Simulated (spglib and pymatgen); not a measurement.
## Lu₅Ni₁₉B₆: one structure

An unreduced description of a crystal follows.

```cif
data_B6Lu5Ni19
_chemical_formula_sum 'B6 Lu5 Ni19'
_space_group_name_H-M_alt 'P 1'
_space_group_IT_number 1
_cell_length_a 17.66880
_cell_length_b 4.91600
_cell_length_c 4.91600
_cell_angle_alpha 120.000
_cell_angle_beta 106.155
_cell_angle_gamma 82.003
loop_
_space_group_symop_operation_xyz
  'x, y, z'
loop_
_atom_site_label
_atom_site_type_symbol
_atom_site_fract_x
_atom_site_fract_y
_atom_site_fract_z
_atom_site_occupancy
B1 B 0.25587 0.97402 0.32498 1
B2 B 0.07447 0.30735 0.81025 1
B3 B 0.07447 0.97402 0.14358 1
B4 B 0.66517 0.30735 0.40095 1
B5 B 0.66517 0.97402 0.73428 1
B6 B 0.25587 0.30735 0.99165 1
Lu1 Lu 0.46317 0.64068 0.86561 1
Lu2 Lu 0.66517 0.64068 0.06761 1
Lu3 Lu 0.26147 0.64068 0.66391 1
Lu4 Lu 0.06887 0.64068 0.47131 1
Lu5 Lu 0.86717 0.64068 0.26961 1
Ni1 Ni 0.16517 0.64068 0.06761 1
Ni2 Ni 0.16517 0.14068 0.56761 1
Ni3 Ni 0.98837 0.14068 0.89081 1
Ni4 Ni 0.86977 0.30735 0.60555 1
Ni5 Ni 0.75047 0.14068 0.15291 1
Ni6 Ni 0.75047 0.64068 0.65291 1
Ni7 Ni 0.46057 0.30735 0.19635 1
Ni8 Ni 0.86977 0.97402 0.93888 1
Ni9 Ni 0.34197 0.14068 0.24441 1
Ni10 Ni 0.98837 0.14068 0.39081 1
Ni11 Ni 0.57987 0.14068 0.98231 1
Ni12 Ni 0.98837 0.64068 0.89081 1
Ni13 Ni 0.16517 0.14068 0.06761 1
Ni14 Ni 0.75047 0.14068 0.65291 1
Ni15 Ni 0.57987 0.14068 0.48231 1
Ni16 Ni 0.34197 0.14068 0.74441 1
Ni17 Ni 0.34197 0.64068 0.24441 1
Ni18 Ni 0.57987 0.64068 0.48231 1
Ni19 Ni 0.46057 0.97402 0.52968 1
```

Q: What is the symmetry of this crystal? Give space group, standard cell and sites.

A: Hexagonal, point group 6/mmm, Pearson symbol hP30; the primitive cell holds 30 atoms. Sites, in one of the equivalent choices of origin:

Space group P6/mmm (No. 191); a = 4.916 Å, b = 4.916 Å, c = 16.971 Å, α = 90.00°, β = 90.00°, γ = 120.00°

| atom | site | symmetry | x | y | z |
|---|---|---|---|---|---|
| Lu | 2e | 6mm | 0.0000 | 0.0000 | 0.2980 |
| Lu | 2e | 6mm | 0.0000 | 0.0000 | 0.0963 |
| Lu | 1b | 6/mmm | 0.0000 | 0.0000 | 0.5000 |
| Ni | 3f | mmm | 0.0000 | 0.5000 | 0.0000 |
| Ni | 4h | 3m. | 0.3333 | 0.6667 | 0.2954 |
| Ni | 6i | 2mm | 0.5000 | 0.5000 | 0.1768 |
| Ni | 6i | 2mm | 0.5000 | 0.5000 | 0.4147 |
| B | 4h | 3m. | 0.3333 | 0.6667 | 0.0907 |
| B | 2d | -6m2 | 0.3333 | 0.6667 | 0.5000 |

Coordinates from mp-8531 of the Materials Project (computed, not measured). (spglib and pymatgen; tolerance 0.01 Å.)
